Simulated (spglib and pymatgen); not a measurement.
# KNaGdTaO$_{5}$: a form to analyse

```cif
data_Gd2K2Na2O10Ta2
_chemical_formula_sum 'K2 Na2 Gd2 Ta2 O10'
_space_group_name_H-M_alt 'P4/nmm :1'
_space_group_IT_number 129
_space_group_name_Hall 'P 4ab 2ab -1ab'
_cell_length_a 5.66517
_cell_length_b 5.66517
_cell_length_c 8.20498
_cell_angle_alpha 90.000
_cell_angle_beta 90.000
_cell_angle_gamma 90.000
loop_
_space_group_symop_operation_xyz
  'x, y, z'
  '-y+1/2, x+1/2, z'
  '-x, -y, z'
  'y+1/2, -x+1/2, z'
  'x+1/2, -y+1/2, -z'
  '-y, -x, -z'
  '-x+1/2, y+1/2, -z'
  'y, x, -z'
  '-x+1/2, -y+1/2, -z'
  'y, -x, -z'
  'x+1/2, y+1/2, -z'
  '-y, x, -z'
  '-x, y, z'
  'y+1/2, x+1/2, z'
  'x, -y, z'
  '-y+1/2, -x+1/2, z'
loop_
_atom_site_label
_atom_site_type_symbol
_atom_site_symmetry_multiplicity
_atom_site_Wyckoff_symbol
_atom_site_fract_x
_atom_site_fract_y
_atom_site_fract_z
_atom_site_occupancy
K1 K 2 a 0.00000 0.00000 0.00000 1
Na1 Na 2 c 0.00000 0.50000 0.24168 1
Gd1 Gd 2 b 0.50000 0.50000 0.50000 1
Ta1 Ta 2 c 0.50000 0.00000 0.26036 1
O1 O 2 c 0.50000 0.00000 0.03480 1
O2 O 8 j 0.26741 0.23259 0.33205 1
```

Treat the ions as point charges K +1, Na +1, Gd +3, Ta +5, O -2: what are the Madelung potentials and the lattice sum per formula unit?

Ewald energy -299.93 eV per KNaGdTaO5 (-28939 kJ/mol). Potentials: K (2a) -10.09 V, Na (2c) -16.53 V, Gd (2b) -29.68 V, Ta (2c) -49.50 V, O (2c) 23.49 V, O (8j) 23.71 V (zero of potential: the cell average). This is the point-charge term alone, without repulsion, polarisation or covalency.

Structure: Materials Project mp-863031, relaxed with DFT. By spglib and pymatgen, symprec 0.01 Å.
